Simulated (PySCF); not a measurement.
Gas-phase reaction: CH₃CF₃ → 3 HF + 2 C

Computed with PySCF (xtb for GFN2) and rigid-rotor harmonic-oscillator thermochemistry at 1 bar. † marks an energy on the PBE0/def2-TZVP geometry and frequencies; other levels use their own. MP2 freezes the core. 6-31G* has spherical d functions here. Open shells (unrestricted): C (multiplicity 3); the rest are closed-shell singlets. GFN2 has no spin-polarisation term. Spin-orbit splitting is ignored; it lowers the true energy and changes the entropy of C. B3LYP is the form with VWN-RPA correlation. MP2 isn't extrapolated to the basis-set limit.

| level | ΔH°(298 K), kJ |
|---|---|
| B3LYP/6-31G* | 1549 |
| BLYP/def2-TZVP† | 1379 |
| GFN2-xTB | [?] |
| HF/6-31G* | [?] |
| MP2/def2-TZVPP† | [?] |
| PBE/def2-SVP | 1616 |
| PBE0/def2-SVP† | 1559 |
| PBE0/def2-TZVP | 1456 |
| r2SCAN/def2-TZVP† | 1449 |
| ωB97X-V/def2-TZVP† | [?] |

Problem. Some entries are withheld; supply them.

Solution. 
- GFN2-xTB, ΔH°(298 K), kJ: 1974
- HF/6-31G*, ΔH°(298 K), kJ: 1142
- MP2/def2-TZVPP†, ΔH°(298 K), kJ: 1380
- ωB97X-V/def2-TZVP†, ΔH°(298 K), kJ: 1438
